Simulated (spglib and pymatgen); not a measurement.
## CeCdPd in P-62m

Space group P-62m (No. 189); a = b = 7.733 Å, c = 4.054 Å, α = β = 90.00°, γ = 120.00°

```csv
atom,site,symmetry,x,y,z
Ce,3g,m2m,0.5913,0.5913,0.5000
Cd,3f,m2m,0.2492,0.2492,0.0000
Pd,2c,-6..,0.3333,0.6667,0.0000
Pd,1b,-62m,0.0000,0.0000,0.5000
```

Task: Do the factor-group analysis of the Γ-point phonons.

Result: Point group -6m2, 9 atoms in the primitive cell, 27 modes. Γ = 2A1' + 2A2' + 7E' + A1'' + 4A2'' + 2E''. Acoustic: E' + A2''. IR active: 6E' + 3A2''. Raman active: 2A1' + 6E' + 2E''. Silent: 2A2' + A1''. (Labels as in phonopy's character tables, standard setting.)

Coordinates from mp-1079977 of the Materials Project (computed, not measured). (spglib and pymatgen; tolerance 0.01 Å.)
